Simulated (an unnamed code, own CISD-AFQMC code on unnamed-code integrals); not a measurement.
HClSi, SMILES `[SiH]Cl` (excited triplet) (charge 0, multiplicity 3). This triplet is an excited state, 1.47 eV above the relaxed singlet at the level composite: frozen-core CCSD(T) with HF/cc-pV5Z and the correlation energy extrapolated as X^-3 from cc-pVQZ and cc-pV5Z, plus phaseless AFQMC minus CCSD(T) in cc-pVTZ // PBE0-D3(BJ)/def2-TZVP (unnamed code).

Z-matrix (Å, degrees):
```
Si
H 1 1.4912
Cl 1 2.0474 2 115.46
```
Charge 0, spin multiplicity 3.

Frozen-core correlation energies in cc-pVDZ at a geometry from PBE0-D3(BJ)/def2-TZVP, on an HF energy of -748.98197 Ha (<S^2> = 2.01). Wave-function levels are from the unnamed code, the walk from an own CISD-AFQMC code on the unnamed code integrals (time step 0.005/Ha, trial state from CCSD amplitudes, largest double 0.03).

| level | correlation energy (mHa) |
|---|---|
| MP2 | -196.9 |
| CCSD | -223.4 |
| CCSD(T) | -228.6 |
| CCSDT(Q) | -229.8 |

**Question.** What correlation energy does phaseless AFQMC give, and where does it lie among these levels?

**Answer.** -229.2 ± 0.3 mHa (one standard error). AFQMC minus each level: MP2 -32.3 mHa, CCSD -5.9 mHa, CCSD(T) -0.7 mHa, CCSDT(Q) +0.6 mHa.
